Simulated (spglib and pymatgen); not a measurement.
## La$_{5}$FePb$_{3}$: one structure

An unreduced description of a crystal follows.

```
CELL_PARAMETERS angstrom
     -4.83737     8.37858     7.17816
     -4.83737     8.37858     0.00000
     -4.83737    -8.37858     0.00000
ATOMIC_POSITIONS crystal
  Fe 0.96322 0.80418 0.25218
  Fe 0.46322 0.30418 0.25218
  La 0.71322 0.05418 0.02157
  La 0.46322 0.63751 0.91884
  La 0.71322 0.28479 0.48279
  La 0.21322 0.32357 0.02157
  La 0.96322 0.13751 0.91884
  La 0.96322 0.47085 0.58551
  La 0.71322 0.82357 0.25218
  La 0.46322 0.97085 0.58551
  La 0.21322 0.78479 0.25218
  La 0.21322 0.55418 0.48279
  Pb 0.71322 0.45648 0.25218
  Pb 0.21322 0.95648 0.65448
  Pb 0.71322 0.05418 0.65448
  Pb 0.21322 0.15188 0.25218
  Pb 0.71322 0.65188 0.84988
  Pb 0.21322 0.55418 0.84988
```

Q: What is the symmetry of this crystal? Give space group, standard cell and sites.

A: Hexagonal, point group 6/mmm, Pearson symbol hP18; the primitive cell holds 18 atoms. Sites, in one of the equivalent choices of origin:

Space group P6₃/mcm (No. 193); a = b = 9.6747 Å, c = 7.1782 Å, α = β = 90.00°, γ = 120.00°

```json
[
 {"atom": "La", "site": "6g", "symmetry": "m2m", "x": "0.2306", "y": "0.2306", "z": "0.2500"},
 {"atom": "La", "site": "4d", "symmetry": "3.2", "x": "0.3333", "y": "0.6667", "z": "0.0000"},
 {"atom": "Fe", "site": "2b", "symmetry": "-3.m", "x": "0.0000", "y": "0.0000", "z": "0.0000"},
 {"atom": "Pb", "site": "6g", "symmetry": "m2m", "x": "0.5977", "y": "0.5977", "z": "0.2500"}
]
```

The structure is the DFT-relaxed one (GGA, GGA+U or r2SCAN) of Materials Project entry mp-1188583. By spglib and pymatgen, symprec 0.01 Å.
